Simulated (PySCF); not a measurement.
Gas-phase reaction: ZrCl2(OH)2 + 4 ClO + ZrO2 ⇌ 2 ZrCl3OH + 6 O

Computed with PySCF and rigid-rotor harmonic-oscillator thermochemistry at 1 bar. † marks an energy on the PBE0/def2-TZVP geometry and frequencies; other levels use their own. Open shells (unrestricted): ClO (multiplicity 2), O (multiplicity 3); the rest are closed-shell singlets. Spin-orbit splitting is ignored; it lowers the true energy and changes the entropy of ClO, O. Zr: scalar-relativistic def2 core potential, no spin-orbit coupling. ZrCl2(OH)2, ZrCl3OH: computed as isolated molecules; such fragments, hydroxides, amides, oligomers or adducts are transient or little studied in the gas.

```tsv
level	ΔH°(298 K), kJ
BLYP/def2-TZVP†	742
M06-2X/def2-TZVP†	[?]
PBE/def2-SVP	698
PBE/def2-TZVP†	813
PBE0/def2-TZVP	[?]
```

Fill in the missing entries.


- M06-2X/def2-TZVP†, ΔH°(298 K), kJ: 432
- PBE0/def2-TZVP, ΔH°(298 K), kJ: 492
